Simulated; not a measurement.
C3H12AlN, charge -1, doublet, at the geometry of the source list (a state made from the parent by changing its charge; the spin is typed, not shown lowest) (a gas-phase anion, which may not be bound at this level); PBE0/6-311G** run with an electronic-structure code.

Input for the program:
Input for the program:
```yaml
crystal:
  periodic: [false, false, false]
  atoms:
    - {symbol: Al, position_ang: [-0.22970000, 0.10930000, 0.18870000]}
    - {symbol: C, position_ang: [0.07640000, 2.07460000, -0.10250000]}
    - {symbol: H, position_ang: [0.91420000, 2.33510000, -0.76040000]}
    - {symbol: H, position_ang: [0.26990000, 2.59580000, 0.83980000]}
    - {symbol: H, position_ang: [-0.80050000, 2.56640000, -0.53400000]}
    - {symbol: C, position_ang: [0.41760000, -0.70280000, 1.90900000]}
    - {symbol: H, position_ang: [0.88060000, 0.03470000, 2.57330000]}
    - {symbol: H, position_ang: [1.14990000, -1.51310000, 1.80690000]}
    - {symbol: H, position_ang: [-0.41310000, -1.12990000, 2.47980000]}
    - {symbol: C, position_ang: [-1.79810000, -0.75040000, -0.72710000]}
    - {symbol: H, position_ang: [-2.55100000, -0.00950000, -1.01280000]}
    - {symbol: H, position_ang: [-2.31660000, -1.45800000, -0.07330000]}
    - {symbol: H, position_ang: [-1.57060000, -1.30750000, -1.64370000]}
    - {symbol: N, position_ang: [1.30260000, -0.62080000, -1.07790000]}
    - {symbol: H, position_ang: [1.40130000, -1.62610000, -0.96870000]}
    - {symbol: H, position_ang: [2.18860000, -0.17920000, -0.84890000]}
    - {symbol: H, position_ang: [1.07850000, -0.41860000, -2.04820000]}
basis:
  gaussian:
    orbitals: 6-311G__.json
hamiltonian:
  xc: pbe0
total_charge: -1
magnetization: {spin_polarized: true, initial_magnetization: 1}
```
The basis file holds 6-311G** in the JSON format of the Basis Set Exchange.

It wrote (shortened):

```
Functional definition: PBE0
1372 factors; their error is unknown
mean field evaluation 1: about -11372.7222 eV, gradient 5.2e1 eV
mean field evaluation 2: about -11366.8799 eV, gradient 6.0e1 eV
mean field evaluation 4: about -11386.0098 eV, gradient 1.6e0 eV
mean field evaluation 8: about -11386.0734 eV, gradient 2.1e-1 eV
mean field evaluation 16: about -11386.0856 eV, gradient 2.5e-2 eV
mean field evaluation 32: about -11386.0856 eV, gradient 3.1e-6 eV
mean field -11386.08561533 eV, -418.4309285974 hartree, gradient 3.2e-6 eV, S^2 0.750814; 5 other end points of the search recorded, 0 dependent functions left out
reference -11386.08567280 eV, -418.4309307092 hartree; 26, 25 occupied and 145, 146 virtual orbitals, 1372 factors
Total energy: -11386.08567280 eV, -418.4309307092 hartree
```
